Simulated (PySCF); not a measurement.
C2HO2 (SMILES O=[C]C=O), doublet, geometry from GFN2-xTB. Base run: B3LYP/6-31G* (PySCF).

The PySCF input:
```python
from pyscf import gto, scf, dft

mol = gto.M(
    atom='''
C     0.300152    0.576543   -0.003210
C    -0.046163   -0.740994    0.010741
O     0.816619    1.615152   -0.009464
O    -1.123076   -1.330311   -0.000981
H     0.927721   -1.292015    0.038371
''',
    basis='6-31g*',
    charge=0,
    spin=1,
    verbose=4,
)

mf = dft.UKS(mol)
mf.xc = 'b3lyp'
mf.kernel()
```

The base run was repeated with changes; each row names its change, and settings that it needs were set with it.

| change | ΔE vs base (mEh) | fitting functions | dipole (D) |
|---|---|---|---|
| base | 0.000 | - | 2.04 |
| auxbasis = def2-tzvp-ri | -0.127 | 319 | 2.04 |
| only_dfj = on; auxbasis = def2-universal-jfit | -0.097 | 207 | 2.04 |
| auxbasis = def2-svp-ri | -12.962 | 206 | 2.04 |
| auxbasis = def2-universal-jfit | 0.327 | 207 | 2.04 |
| auxbasis = default (with mf = mf.density_fit()) | 0.039 | 303 | 2.04 |
| auxbasis = def2-universal-jkfit | -0.014 | 322 | 2.04 |
| auxbasis = even-tempered beta=3.0 | -0.438 | 339 | 2.04 |
| auxbasis = autoaux | -0.047 | 451 | 2.04 |
| auxbasis = cc-pvqz-jkfit | -0.020 | 475 | 2.04 |

A fitting set is made for a task (jfit for Coulomb, jkfit for Coulomb and exchange, ri for correlation) and for a family of orbital bases.

Open shells are given as the SCF converged; they aren't shown to be the lowest states, and a large step between rows can be another state.
